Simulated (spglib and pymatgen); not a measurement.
## Lu₃Co₁₁B₄: one structure

This cell was written in a non-standard basis with a shifted origin.

```yaml
crystal:
  lattice:
    - [-0.90539, -4.35613, 2.25722]
    - [8.28836, -6.34965, -3.41588]
    - [-5.15217, 4.64762, 6.90271]
  atoms:
    - { symbol: B, position: [0.37761, 0.97975, 0.83586] }
    - { symbol: B, position: [0.37761, 0.97975, 0.13698] }
    - { symbol: B, position: [0.04427, 0.64642, 0.50252] }
    - { symbol: B, position: [0.04427, 0.64642, 0.80364] }
    - { symbol: Co, position: [0.21094, 0.31309, 0.31975] }
    - { symbol: Co, position: [0.71094, 0.81309, 0.52130] }
    - { symbol: Co, position: [0.21094, 0.81309, 0.52130] }
    - { symbol: Co, position: [0.04427, 0.64642, 0.15308] }
    - { symbol: Co, position: [0.21094, 0.31309, 0.61820] }
    - { symbol: Co, position: [0.21094, 0.81309, 0.81975] }
    - { symbol: Co, position: [0.37761, 0.97975, 0.48642] }
    - { symbol: Co, position: [0.71094, 0.81309, 0.11820] }
    - { symbol: Co, position: [0.21094, 0.81309, 0.11820] }
    - { symbol: Co, position: [0.21094, 0.31309, 0.02130] }
    - { symbol: Co, position: [0.71094, 0.81309, 0.81975] }
    - { symbol: Lu, position: [0.71094, 0.31309, 0.81975] }
    - { symbol: Lu, position: [0.71094, 0.31309, 0.47846] }
    - { symbol: Lu, position: [0.71094, 0.31309, 0.16104] }
```

Determine the space group and list the independent atoms.

Hexagonal, point group 6/mmm, Pearson symbol hP18; the primitive cell holds 18 atoms. Sites, in one of the equivalent choices of origin:

Space group P6/mmm (No. 191); a = b = 4.989 Å, c = 9.787 Å, α = β = 90.00°, γ = 120.00°

```tsv
atom	site	symmetry	x	y	z
Lu	1a	6/mmm	0.0000	0.0000	0.0000
Lu	2e	6mm	0.0000	0.0000	0.3413
Co	2c	-6m2	0.3333	0.6667	0.0000
Co	3g	mmm	0.5000	0.5000	0.5000
Co	6i	2mm	0.5000	0.5000	0.2016
B	4h	3m.	0.3333	0.6667	0.3494
```

The structure is the DFT-relaxed one (GGA, GGA+U or r2SCAN) of Materials Project entry mp-1188111. Worked out with spglib and pymatgen to 0.01 Å.
